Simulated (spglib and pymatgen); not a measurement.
# SiO₂: one structure

```cif
data_O16Si8
_chemical_formula_sum 'Si8 O16'
_space_group_name_H-M_alt 'Imma'
_space_group_IT_number 74
_space_group_name_Hall '-I 2b 2'
_cell_length_a 5.24667
_cell_length_b 9.55351
_cell_length_c 8.88335
_cell_angle_alpha 90.000
_cell_angle_beta 90.000
_cell_angle_gamma 90.000
loop_
_atom_site_label
_atom_site_type_symbol
_atom_site_symmetry_multiplicity
_atom_site_Wyckoff_symbol
_atom_site_fract_x
_atom_site_fract_y
_atom_site_fract_z
_atom_site_occupancy
Si1 Si 8 h 0.00000 0.58460 0.15506 1
O1 O 4 e 0.00000 0.75000 0.11931 1
O2 O 8 g 0.25000 0.54318 0.25000 1
O3 O 4 a 0.00000 0.00000 0.00000 1
```

Task: Treat the ions as point charges Si +4, O -2: what are the Madelung potentials and the lattice sum per formula unit?

Result: Ewald energy -158.99 eV per SiO2 (-15340 kJ/mol). Potentials: Si (8h) -47.62 V, O (4e) 32.62 V, O (8g) 31.74 V, O (4a) 31.40 V (zero of potential: the cell average). This is the point-charge term alone, without repulsion, polarisation or covalency.

The structure is the DFT-relaxed one (GGA, GGA+U or r2SCAN) of Materials Project entry mp-600000. Worked out with spglib and pymatgen to 0.01 Å.
